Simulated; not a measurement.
Band structure of ZrAg2 (P1, 3 atoms in the cell).

```xyz
3
Lattice="-1.7717 1.7717 4.5049 1.7717 -1.7717 4.5049 1.7717 1.7717 -4.5049" Properties=species:S:1:pos:R:3 pbc="T T T"
Zr     0.0218    -0.0723    -0.0190
Ag     0.0285     0.0180     6.0188
Ag    -0.0503     0.0543     3.0101
```

Method: LDA (PW92), PAW files made with PBE (plane waves).

Settings: basis.ecutwfc = 420 eV; kpoints.mp_grid.grid = 6 6 7; hamiltonian.xc = lda; hamiltonian.pseudopotentials = {kind: paw} (an earlier, softer set of the program's PAW files); scf.occupations.method = gaussian; scf.occupations.width = 0.1 eV; kpoints.band_path.npoints = 8.

The starting cell comes from a database of computed structures (which also holds hypothetical and non-ambient phases and stackings), without a prior relaxation at this level. Its atoms were displaced at random from the sites of space group no. 139.

Levels in eV from the Fermi level, bands 22 to 29:
| point | 22 | 23 | 24 | 25 | 26 | 27 | 28 | 29 |
|---|---|---|---|---|---|---|---|---|
| Γ | -4.93 | -4.30 | -1.87 | -0.21 | 0.66 | 0.68 | 2.30 | 2.63 |
| X | -4.43 | -2.83 | -2.09 | -0.62 | 0.69 | 0.82 | 2.34 | 3.50 |
| Y | -4.41 | -2.80 | -2.41 | -0.48 | 0.75 | 0.82 | 2.69 | 2.98 |
| S | -4.25 | -2.91 | -2.37 | -1.84 | 0.39 | 1.00 | 1.22 | 2.33 |
| Z | -4.71 | -4.45 | -3.81 | -0.24 | 1.71 | 1.85 | 1.87 | 2.66 |
| S1 | -4.25 | -2.91 | -2.37 | -1.84 | 0.39 | 1.00 | 1.22 | 2.33 |
| N | -4.17 | -3.47 | -2.44 | -0.42 | 0.41 | 0.54 | 1.27 | 2.34 |
| P | -4.43 | -2.81 | -1.60 | -1.59 | 0.55 | 2.25 | 2.28 | 3.50 |
| Y1 | -4.41 | -2.81 | -2.40 | -0.48 | 0.74 | 0.87 | 2.76 | 2.94 |

Bands cross the Fermi level along this path, so the cell is metallic at this level.

Keys are those of the program.
